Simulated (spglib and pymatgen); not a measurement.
**Y$_{5}$(NiTe)$_{2}$ in Cmcm**

```cif
data_Ni8Te8Y20
_chemical_formula_sum 'Y20 Ni8 Te8'
_space_group_name_H-M_alt 'Cmcm'
_space_group_IT_number 63
_space_group_name_Hall '-C 2c 2'
_cell_length_a 4.01858
_cell_length_b 15.12216
_cell_length_c 15.03516
_cell_angle_alpha 90.000
_cell_angle_beta 90.000
_cell_angle_gamma 90.000
loop_
_atom_site_label
_atom_site_type_symbol
_atom_site_symmetry_multiplicity
_atom_site_Wyckoff_symbol
_atom_site_fract_x
_atom_site_fract_y
_atom_site_fract_z
_atom_site_occupancy
Y1 Y 8 f 0.00000 0.04005 0.62328 1
Y2 Y 8 f 0.00000 0.25880 0.12751 1
Y3 Y 4 c 0.00000 0.60501 0.25000 1
Ni1 Ni 4 c 0.00000 0.41251 0.25000 1
Ni2 Ni 4 c 0.00000 0.18533 0.75000 1
Te1 Te 8 f 0.00000 0.61536 0.03974 1
```

### Question
Do the factor-group analysis of the Γ-point phonons.

### Answer
Point group mmm, 18 atoms in the primitive cell, 54 modes. Γ = 9Ag + 6B1g + 3B2g + 9B3g + 3Au + 9B1u + 9B2u + 6B3u. Acoustic: B1u + B2u + B3u. IR active: 8B1u + 8B2u + 5B3u. Raman active: 9Ag + 6B1g + 3B2g + 9B3g. Silent: 3Au. (Labels as in phonopy's character tables, standard setting.)

### Question
State what symmetry allows for the dielectric, piezoelectric and elastic tensors.

### Answer
- Point group = mmm
- Centre of inversion = yes
- Chiral (Sohncke) group = no
- Spontaneous polarisation = forbidden
- Dielectric tensor = 3 independent; non-zero ε11, ε22, ε33
- Piezoelectric tensor = all zero
- Elastic tensor = 9 independent; non-zero C11, C12, C13, C22, C23, C33, C44, C55, C66

(Cartesian frame: a along x, b in the xy plane; Voigt indices.)

The structure is the DFT-relaxed one (GGA, GGA+U or r2SCAN) of Materials Project entry mp-1207773. Analysis: spglib and pymatgen, 0.01 Å.
